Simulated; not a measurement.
Input (CCSDT(Q)/cc-pV(T+d)Z): A basis named .json is the Basis Set Exchange file of that set.

Input for the program:
```yaml
crystal:
  periodic: [false, false, false]
  atoms:
    - {symbol: Al, position_ang: [0.00000000, 0.00000000, 0.00000000]}
    - {symbol: Cl, position_ang: [0.00000000, 0.00000000, 2.00327036]}
    - {symbol: Cl, position_ang: [-0.00000000, -0.00000000, -2.00327036]}
basis:
  gaussian:
    orbitals: cc-pV_T+d_Z.json
total_charge: 1
magnetization: {spin_polarized: false}
correlation: {method: ccsdt_q, electrons: outside_noble_gas}
```

Output:

```
Functional definition: HF
integrals: 0.27 GiB planned
1393 factors; integrals over basis functions are off by at most 1.6e-7 eV
mean field: 0.61 GiB planned
mean field evaluation 1: about -31585.2391 eV, gradient 2.7e1 eV
mean field evaluation 2: about -31585.3783 eV, gradient 2.7e1 eV
mean field evaluation 4: about -31587.3909 eV, gradient 1.4e0 eV
mean field evaluation 8: about -31587.4233 eV, gradient 1.4e-4 eV
mean field evaluation 16: about -31587.1679 eV, gradient 1.4e0 eV
mean field -31587.42332107 eV, -1160.8163963247 hartree, gradient 5.5e-6 eV, S^2 0.000000; 0 other end points of the search recorded, 0 dependent functions left out
15 core orbitals not correlated
reference -31587.42332107 eV, -1160.8163963247 hartree; 8, 8 occupied and 94, 94 virtual orbitals, 1393 factors
second order -11.39404415 eV of doubles, -0.00000000 eV of singles
coupled cluster: 7.90 GiB planned
cycle   1  -12.02139584 eV  change   -6.3e-1 eV  update   9.1e-2
cycle   2  -12.57370800 eV  change   -5.5e-1 eV  update   4.3e-2
cycle   3  -12.95536138 eV  change   -3.8e-1 eV  update   2.1e-2
cycle   4  -12.87803013 eV  change    7.7e-2 eV  update   6.3e-3
cycle   5  -12.87336429 eV  change    4.7e-3 eV  update   3.4e-3
cycle   6  -12.87622614 eV  change   -2.9e-3 eV  update   1.0e-3
cycle   7  -12.87621507 eV  change    1.1e-5 eV  update   3.5e-4
cycle   8  -12.87608449 eV  change    1.3e-4 eV  update   1.0e-4
cycle   9  -12.87618906 eV  change   -1.0e-4 eV  update   4.1e-5
cycle  10  -12.87627650 eV  change   -8.7e-5 eV  update   1.6e-5
cycle  11  -12.87621768 eV  change    5.9e-5 eV  update   7.0e-6
cycle  12  -12.87621781 eV  change   -1.3e-7 eV  update   3.0e-6
cycle  13  -12.87621791 eV  change   -1.0e-7 eV  update   1.3e-6
cycle  14  -12.87621969 eV  change   -1.8e-6 eV  update   5.9e-7
cycle  15  -12.87622036 eV  change   -6.7e-7 eV  update   2.5e-7
perturbative correction -0.02666439 eV, -0.0009798983 hartree
Total energy: -31600.32620581 eV, -1161.2905685932 hartree
```
